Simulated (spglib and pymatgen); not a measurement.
Total pair distribution g(r) of the ideal crystal, all pairs weighted alike, broadened by a Gaussian of σ = 0.08 Å:

```
r (Å) | g(r)
      2.1 |  0.00
      2.2 |  0.01
      2.3 | ## 0.27
      2.4 | ######### 1.22
      2.5 | ############ 1.56
      2.6 | ######## 1.08
      2.7 | ##### 0.64
      2.8 | ##### 0.63
      2.9 | ############ 1.54
      3.0 | ####################### 2.99
      3.1 | ############################## 3.92
      3.2 | ###################### 2.88
      3.3 | ########## 1.32
      3.4 | ##### 0.60
      3.5 | #### 0.59
      3.6 | ##### 0.59
      3.7 | ###### 0.81
      3.8 | ###### 0.77
      3.9 | ##### 0.63
      4.0 | #### 0.52
      4.1 | ### 0.37
      4.2 | ####### 0.87
      4.3 | ########## 1.34
      4.4 | ###### 0.84
      4.5 | #### 0.54
      4.6 | # 0.18
      4.7 |  0.05
      4.8 | ## 0.27
      4.9 | ####### 0.91
      5.0 | ############# 1.67
      5.1 | ############## 1.86
      5.2 | ############# 1.76
      5.3 | ############ 1.58
      5.4 | ######### 1.14
      5.5 | ######### 1.14
      5.6 | ####### 0.85
      5.7 | ######## 1.01
      5.8 | ############## 1.80
      5.9 | ######### 1.15
      6.0 | ### 0.36
```

**Question.** Which structure gives this pair distribution?
A) Y2NiRu3, R-3m, hexagonal axes (No. 166), a = b = 5.2174 Å, c = 13.0089 Å, α = β = 90.00°, γ = 120.00°
B) Y(NiGe)2, I4/mmm (No. 139), a = b = 4.0470 Å, c = 9.7028 Å, α = β = γ = 90.00°
C) YSiRu, Pnma (No. 62), a = 6.9976 Å, b = 4.3260 Å, c = 7.0804 Å, α = β = γ = 90.00°
D) Y2Ge2Ru, C2/m (No. 12), a = 10.7670 Å, b = 4.2845 Å, c = 10.1811 Å, α = γ = 90.00°, β = 118.40°

**Answer.** D, Y2Ge2Ru, C2/m (No. 12), a = 10.7670 Å, b = 4.2845 Å, c = 10.1811 Å, α = γ = 90.00°, β = 118.40°

Other candidates: Y(NiGe)2, DFT-relaxed, Materials Project mp-5109; YSiRu, DFT-relaxed, Materials Project mp-21069; Y2NiRu3, DFT-relaxed, Materials Project mp-1216057.

Coordinates from mp-1207905 of the Materials Project (computed, not measured). Analysis: spglib and pymatgen, 0.01 Å.
